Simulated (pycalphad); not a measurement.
Source of the numbers: pycalphad with the COST 507 light-alloy database (1999); pressure 1 atm. The data set is of 1999 and partly superseded. Phase fractions are per mole of atoms. Diffusion is slow at the low end, where real alloys seldom reach equilibrium.

**Question.** Give the equilibrium state of Cu-50.32Cr (at.%) at 700 K.

**Answer.** 
```
T = 700.00 K, P = 101325 Pa, N = 1 mol of atoms
G = -24769 J/mol, H = 10466 J/mol, S = 50.34 J/(mol K)  (SER reference)
chemical potentials (J/mol): Cu -28187, Cr -21394
phase             fraction      x(Cu)      x(Cr)
BCC_A2              0.5032      1e-14     1.0000
FCC_A1              0.4968     1.0000   2.89e-06
```

**Question.** Give the equilibrium state of Cu-50.32Cr (at.%) at 1400 K.

**Answer.** 
```
T = 1400.00 K, P = 101325 Pa, N = 1 mol of atoms
G = -68274 J/mol, H = 39394 J/mol, S = 76.91 J/(mol K)  (SER reference)
chemical potentials (J/mol): Cu -75111, Cr -61525
phase             fraction      x(Cu)      x(Cr)
LIQUID              0.5088     0.9763     0.0237
BCC_A2              0.4912   2.69e-08     1.0000
```

FCC_A1 is fcc; BCC_A2 is bcc.
